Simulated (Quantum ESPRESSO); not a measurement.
Output of a Quantum ESPRESSO run (abridged):

```
     file Mg.pbe-n-kjpaw_psl.0.3.0.UPF: wavefunction(s)  3S renormalized
     G-vector sticks info
     --------------------
     sticks:   dense  smooth     PW     G-vecs:    dense   smooth      PW
     Sum        2341    1175    349                72115    25513    4195

     bravais-lattice index     =            7
     lattice parameter (alat)  =       8.1154  a.u.
     unit-cell volume          =     533.2733 (a.u.)^3
     number of atoms/cell      =            4
     number of atomic types    =            2
     number of electrons       =        26.00
     number of Kohn-Sham states=           17
     kinetic-energy cutoff     =      50.0000  Ry
     charge density cutoff     =     400.0000  Ry
     scf convergence threshold =      1.0E-09
     mixing beta               =       0.3000
     number of iterations used =            8  plain     mixing
     Exchange-correlation= PBESOL
                           (   1   4  10   8   0   0   0)

     crystal axes: (cart. coord. in units of alat)
               a(1) = (   0.500000  -0.500000   0.997749 )
               a(2) = (   0.500000   0.500000   0.997749 )
               a(3) = (  -0.500000  -0.500000   0.997749 )

     reciprocal axes: (cart. coord. in units 2 pi/alat)
               b(1) = (  1.000000 -1.000000  0.000000 )
               b(2) = (  0.000000  1.000000  0.501128 )
               b(3) = ( -1.000000  0.000000  0.501128 )

     ./Mg.pbe-n-kjpaw_psl.0.3.0.UPF
     Pseudo is Projector augmented-wave + core cor, Zval =  2.0
     Shape of augmentation charge: PSQ
     Using radial grid of 1129 points,  4 beta functions with:
     Q(r) pseudized with 0 coefficients

     ./Zn_pbe_v1.uspp.F.UPF
     Pseudo is Ultrasoft, Zval = 20.0
     Using radial grid of  943 points,  6 beta functions with:
     Q(r) pseudized with  8 coefficients,  rinner =    1.100   1.100   1.100
                                                       1.100   1.100

     atomic species   valence    mass     pseudopotential
     Mg                2.00    24.30500     Mg( 1.00)
     Zn               20.00    65.38000     Zn( 1.00)

     16 Sym. Ops., with inversion, found

     point group D_4h(4/mmm)
     there are 10 classes
   Cartesian axes

     site n.     atom                  positions (alat units)
         1        Mg     tau(   1) = (   0.0000000   0.0000000   0.9977494  )
         2        Mg     tau(   2) = (   0.0000000   0.5000000   0.4988747  )
         3        Mg     tau(   3) = (  -0.5000000   0.0000000   0.4988747  )
         4        Zn     tau(   4) = (   0.0000000   0.0000000   0.0000000  )

   Crystallographic axes

     site n.     atom                  positions (cryst. coord.)
         1        Mg     tau(   1) = (  0.0000000  0.5000000  0.5000000  )
         2        Mg     tau(   2) = ( -0.5000000  0.7500000  0.2500000  )
         3        Mg     tau(   3) = ( -0.5000000  0.2500000  0.7500000  )
         4        Zn     tau(   4) = (  0.0000000  0.0000000  0.0000000  )

     number of k points=    75  Methfessel-Paxton smearing, width (Ry)=  0.0200
                       cart. coord. in units 2pi/alat
        k(    1) = (   0.0000000   0.0000000   0.0000000), wk =   0.0027435
        k(    2) = (  -0.1111111   0.0000000   0.0556809), wk =   0.0219479
        k(    3) = (  -0.2222222   0.0000000   0.1113617), wk =   0.0219479
   [... 72 lines left out ...]

     Dense  grid:    72115 G-vectors     FFT dimensions: (  64,  64,  64)

     Smooth grid:    25513 G-vectors     FFT dimensions: (  45,  45,  45)

     Initial potential from superposition of free atoms

     starting charge      25.9971, renormalised to      26.0000

     Self-consistent Calculation

     iteration #  1     ecut=    50.00 Ry     beta= 0.30
     Davidson diagonalization with overlap

---- Real-time Memory Report at c_bands before calling an iterative solver
           283 MiB given to the printing process from OS
           114 MiB allocation reported by mallinfo(arena+hblkhd)
------------------
     ethr =  1.00E-02,  avg # of iterations =  3.3

     Threshold (ethr) on eigenvalues was too large:
     Diagonalizing with lowered threshold

     Davidson diagonalization with overlap

---- Real-time Memory Report at c_bands before calling an iterative solver
           348 MiB given to the printing process from OS
           133 MiB allocation reported by mallinfo(arena+hblkhd)
------------------
     ethr =  3.29E-04,  avg # of iterations =  2.3

     total energy              =    -559.35965003 Ry
     estimated scf accuracy    <       0.08366618 Ry

     iteration #  2     ecut=    50.00 Ry     beta= 0.30
     Davidson diagonalization with overlap

---- Real-time Memory Report at c_bands before calling an iterative solver
           350 MiB given to the printing process from OS
           135 MiB allocation reported by mallinfo(arena+hblkhd)
------------------
     ethr =  3.22E-04,  avg # of iterations =  2.1

     total energy              =    -559.37560261 Ry
     estimated scf accuracy    <       0.00900033 Ry

     iteration #  3     ecut=    50.00 Ry     beta= 0.30
     Davidson diagonalization with overlap

---- Real-time Memory Report at c_bands before calling an iterative solver
           352 MiB given to the printing process from OS
           136 MiB allocation reported by mallinfo(arena+hblkhd)
------------------
     ethr =  3.46E-05,  avg # of iterations =  2.7

     total energy              =    -559.37506673 Ry
     estimated scf accuracy    <       0.00399802 Ry

   [... 6 blocks of this kind left out ...]

     iteration # 10     ecut=    50.00 Ry     beta= 0.30
     Davidson diagonalization with overlap

---- Real-time Memory Report at c_bands before calling an iterative solver
           359 MiB given to the printing process from OS
           142 MiB allocation reported by mallinfo(arena+hblkhd)
------------------
     ethr =  4.22E-11,  avg # of iterations =  9.6

     total energy              =    -559.37575350 Ry
     estimated scf accuracy    <       0.00000002 Ry

     iteration # 11     ecut=    50.00 Ry     beta= 0.30
     Davidson diagonalization with overlap

---- Real-time Memory Report at c_bands before calling an iterative solver
           360 MiB given to the printing process from OS
           142 MiB allocation reported by mallinfo(arena+hblkhd)
------------------
     ethr =  4.22E-11,  avg # of iterations =  2.1

     End of self-consistent calculation

          k = 0.0000 0.0000 0.0000 (  3179 PWs)   bands (ev):

  -120.3844 -74.5409 -74.5396 -74.5396  -2.1518  -1.3581  -1.3369  -1.3284
    -1.3284  -1.3014   5.4404   6.3850   7.0623   7.0623   7.6048   7.7799
     7.7799

     occupation numbers
     1.0000   1.0000   1.0000   1.0000   1.0000   1.0000   1.0000   1.0000
     1.0000   1.0000   1.0350  -0.0027  -0.0000  -0.0000  -0.0000  -0.0000
    -0.0000

          k =-0.1111 0.0000 0.0557 (  3171 PWs)   bands (ev):

  -120.3844 -74.5409 -74.5396 -74.5396  -2.0261  -1.3536  -1.3358  -1.3305
    -1.3266  -1.3045   5.0249   5.7818   6.6194   6.9780   7.1254   8.0924
     8.5041

     occupation numbers
     1.0000   1.0000   1.0000   1.0000   1.0000   1.0000   1.0000   1.0000
     1.0000   1.0000   1.0005   0.4287  -0.0000  -0.0000  -0.0000  -0.0000
    -0.0000

   [... 73 blocks of this kind left out ...]

     the Fermi energy is     5.7588 ev

!    total energy              =    -559.37575351 Ry
     estimated scf accuracy    <          9.3E-10 Ry
     smearing contrib. (-TS)   =       0.00012738 Ry
     internal energy E=F+TS    =    -559.37588089 Ry

     The total energy is F=E-TS. E is the sum of the following terms:
     one-electron contribution =    -523.18853998 Ry
     hartree contribution      =     265.96684279 Ry
     xc contribution           =     -46.47766709 Ry
     ewald contribution        =    -164.32565655 Ry
     one-center paw contrib.   =     -91.35086006 Ry
      -> PAW hartree energy AE =       2.69066739 Ry
      -> PAW hartree energy PS =      -2.68440570 Ry
      -> PAW xc energy AE      =     -95.40281222 Ry
      -> PAW xc energy PS      =       4.04569047 Ry
      -> total E_H with PAW    =     265.97310448 Ry
      -> total E_XC with PAW   =    -137.83478884 Ry

     convergence has been achieved in  11 iterations

     Forces acting on atoms (cartesian axes, Ry/au):

     atom    1 type  1   force =     0.00000000    0.00000000    0.00000000
   [... zero for the other atoms too ...]

     Total force =     0.000000     Total SCF correction =     0.000000

          total   stress  (Ry/bohr**3)                   (kbar)     P=       -1.16
  -0.00001432  -0.00000000  -0.00000000           -2.11       -0.00       -0.00
  -0.00000000  -0.00001432   0.00000000           -0.00       -2.11        0.00
  -0.00000000   0.00000000   0.00000489           -0.00        0.00        0.72

   JOB DONE.
```

Q: Reconstruct the input of this run.

A: Other spellings and defaults could give the same log, and not every line can be read from it. The input that was run (DFT, PBEsol, plane waves, SSSP 1.1.2 efficiency (PBE) pseudopotentials):

```fortran
&CONTROL
   calculation = 'scf'
   prefix = 'run'
   outdir = './tmp/'
   pseudo_dir = './'
   verbosity = 'high'
   tprnfor = .true.
   tstress = .true.
/
&SYSTEM
   ibrav = 7
   A = 4.29448000
   C = 8.56963000
   nat = 4
   ntyp = 2
   ecutwfc = 50
   ecutrho = 400
   occupations = 'smearing'
   smearing = 'methfessel-paxton'
   degauss = 0.019992
   input_dft = 'pbesol'
/
&ELECTRONS
   conv_thr = 1.0d-9
   mixing_beta = 0.3
/
ATOMIC_SPECIES
Mg    24.3050  Mg.pbe-n-kjpaw_psl.0.3.0.UPF
Zn    65.3800  Zn_pbe_v1.uspp.F.UPF
ATOMIC_POSITIONS {angstrom}
Mg    0.00000000    0.00000000    4.28481500
Mg    0.00000000    2.14724000    2.14240750
Mg   -2.14724000    0.00000000    2.14240750
Zn    0.00000000    0.00000000    0.00000000
K_POINTS {automatic}
9 9 9  0 0 0
```

The starting cell comes from a database of computed structures (which also holds hypothetical and non-ambient phases and stackings), without a prior relaxation at this level.
